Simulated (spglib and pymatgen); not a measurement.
**Nb6Co16Si7 structure problem**

A powder of Nb₆Co₁₆Si₇ is cubic.

Simulated powder pattern, Cu Kα, λ = 1.54184 Å (kinematic, ideal powder, no thermal factors, no anomalous dispersion; the 18 strongest lines at most, above 1 %, up to 2θ = 90°):

| 2θ (°) | I/Imax (%) |
|---|---|
| 27.82 | 22 |
| 35.21 | 7.6 |
| 36.16 | 7.7 |
| 39.75 | 25 |
| 42.27 | 100 |
| 46.23 | 92 |
| 48.48 | 14 |
| 49.21 | 17 |
| 54.14 | 6.7 |
| 64.42 | 13 |
| 69.23 | 5.1 |
| 72.15 | 20 |
| 73.88 | 13 |
| 78.43 | 9.4 |
| 78.99 | 6.4 |
| 82.90 | 7.9 |
| 85.68 | 8.2 |
| 87.34 | 19 |

### Question
What lattice and cell parameters give these lines?

### Answer
With 1/d² = (h² + k² + l²)/a², the values of sin²θ stand in the ratios 12 : 19 : 20 : 24 : 27 : 32 : 35 : 36 : 43 : 59 : 67 : 72 : 75 : 83 : 84 : 91 : 96 : 99. Centring F, a = b = c = 11.109 Å, α = β = γ = 90.00°. Lines: 27.82° (222), 35.21° (331), 36.16° (420), 39.75° (422), 42.27° (511)+(333), 46.23° (440), 48.48° (531), 49.21° (600)+(442), 54.14° (533), 64.42° (731)+(553), 69.23° (733), 72.15° (822)+(660), 73.88° (555)+(751), 78.43° (753)+(911), 78.99° (842), 82.90° (931), 85.68° (844), 87.34° (933)+(771). The structure behind the pattern has space group Fm-3m (No. 225); the lines alone need not fix it.

Coordinates from mp-541938 of the Materials Project (computed, not measured). Worked out with spglib and pymatgen to 0.01 Å.
